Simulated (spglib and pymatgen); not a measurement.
# Ta3Ga2 in P4/mbm

```cif
data_Ga4Ta6
_chemical_formula_sum 'Ta6 Ga4'
_space_group_name_H-M_alt 'P4/mbm'
_space_group_IT_number 127
_space_group_name_Hall '-P 4 2ab'
_cell_length_a 6.85880
_cell_length_b 6.85880
_cell_length_c 3.49654
_cell_angle_alpha 90.000
_cell_angle_beta 90.000
_cell_angle_gamma 90.000
loop_
_atom_site_label
_atom_site_type_symbol
_atom_site_symmetry_multiplicity
_atom_site_Wyckoff_symbol
_atom_site_fract_x
_atom_site_fract_y
_atom_site_fract_z
_atom_site_occupancy
Ta1 Ta 4 h 0.32445 0.17555 0.50000 1
Ta2 Ta 2 a 0.00000 0.00000 0.00000 1
Ga1 Ga 4 g 0.12559 0.37441 0.00000 1
```

Q: How many optical modes are there at Γ, of which symmetry, and which show in IR and Raman spectra?

A: Point group 4/mmm, 10 atoms in the primitive cell, 30 modes. Γ = 2A1g + 2A2g + 2B1g + 2B2g + 2Eg + A1u + 3A2u + 2B1u + 6Eu. Acoustic: A2u + Eu. IR active: 2A2u + 5Eu. Raman active: 2A1g + 2B1g + 2B2g + 2Eg. Silent: 2A2g + A1u + 2B1u. (Labels as in phonopy's character tables, standard setting.)

Q: Can this crystal be polar, piezoelectric or chiral, and how many independent tensor components has it?

A: Point group: 4/mmm
Centre of inversion: yes
Chiral (Sohncke) group: no
Spontaneous polarisation: forbidden
Dielectric tensor: 2 independent; non-zero ε11, ε22, ε33
Piezoelectric tensor: all zero
Elastic tensor: 6 independent; non-zero C11, C12, C13, C22, C23, C33, C44, C55, C66

(Cartesian frame: a along x, b in the xy plane; Voigt indices.)

Structure: Materials Project mp-16756, relaxed with DFT. (spglib and pymatgen; tolerance 0.01 Å.)
